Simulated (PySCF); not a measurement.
Gas-phase reaction: 4 Ga(CH3)2Cl ⇌ Ga(CH3)3 + 3 GaH2Cl + C5H8 (cyclic) + HCl

Energies from PySCF, thermal terms from the rigid-rotor harmonic-oscillator model, ideal gas at 1 bar. † marks an energy on the PBE0/def2-TZVP geometry and frequencies; other levels use their own. MP2 and CCSD(T) freeze the core. 6-31G* has spherical d functions here. All species are closed-shell singlets. B3LYP is the form with VWN-RPA correlation. Ga: all electrons, no relativistic terms. Ga(CH3)2Cl, GaH2Cl: computed as isolated molecules; such fragments, hydroxides, amides, oligomers or adducts are transient or little studied in the gas. MP2 isn't extrapolated to the basis-set limit. CCSD(T) isn't extrapolated to the basis-set limit.

```json
[
 {"level": "B3LYP/def2-TZVP†", "ΔH°(298 K), kJ": "[?]"},
 {"level": "CCSD(T)/def2-SVP†", "ΔH°(298 K), kJ": "415"},
 {"level": "HF/6-31G*", "ΔH°(298 K), kJ": "[?]"},
 {"level": "HF/def2-TZVP†", "ΔH°(298 K), kJ": "[?]"},
 {"level": "M06-2X/def2-TZVP†", "ΔH°(298 K), kJ": "507"},
 {"level": "MP2/def2-SVP†", "ΔH°(298 K), kJ": "448"},
 {"level": "MP2/def2-TZVPP†", "ΔH°(298 K), kJ": "497"},
 {"level": "PBE/def2-SVP", "ΔH°(298 K), kJ": "443"},
 {"level": "PBE0/def2-SVP†", "ΔH°(298 K), kJ": "455"},
 {"level": "r2SCAN/def2-TZVP†", "ΔH°(298 K), kJ": "481"},
 {"level": "ωB97M-V/def2-TZVP†", "ΔH°(298 K), kJ": "[?]"}
]
```

### Question
Complete the blanks.

### Answer

- B3LYP/def2-TZVP†, ΔH°(298 K), kJ: 446
- HF/6-31G*, ΔH°(298 K), kJ: 427
- HF/def2-TZVP†, ΔH°(298 K), kJ: 412
- ωB97M-V/def2-TZVP†, ΔH°(298 K), kJ: 462
